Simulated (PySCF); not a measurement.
Gas-phase reaction: 3 HOBr ⇌ 3 HBr + O3

Method: PySCF energies (xtb for GFN2) plus ideal-gas RRHO corrections (1 bar). † marks an energy on the PBE0/def2-TZVP geometry and frequencies; other levels use their own. MP2 freezes the core. All species are closed-shell singlets. B3LYP is the form with VWN-RPA correlation. Br: all electrons, no relativistic terms. MP2 isn't extrapolated to the basis-set limit; its ΔH°(298 K) is 108.0 kJ in def2-SVP and 191.4 kJ in def2-TZVPP. The harmonic model lacks anharmonicity and excited electronic states, which grow with temperature; levels with a mode under 35 cm⁻¹ are left out. Strong static correlation: O3.

```
level               ΔE electronic, kJ  ΔH°(298 K), kJ  ΔS°(298 K), J/K  ΔG°(2000 K), kJ
------------------  -----------------  --------------  ---------------  ---------------
B3LYP/def2-TZVP†                  250             222               91               29
BLYP/def2-TZVP†                   212             183               91              -10
GFN2-xTB                          364             338               90              152
M06-2X/def2-TZVP†                 305             277               91               84
MP2/def2-SVP†                     137             108               91              -85
PBE/def2-TZVP†                    204             175               91              -18
PBE0/def2-QZVP†                   264             235               91               42
PBE0/def2-SVP†                    200             172               91              -21
PBE0/def2-TZVP                    249             220               91               27
ωB97M-V/def2-TZVP†                274             245               91               52
ωB97X-V/def2-TZVP†                259             230               91               37
```
ΔH° is lowest at MP2/def2-SVP† and highest at GFN2-xTB. No reference value is set beside these.
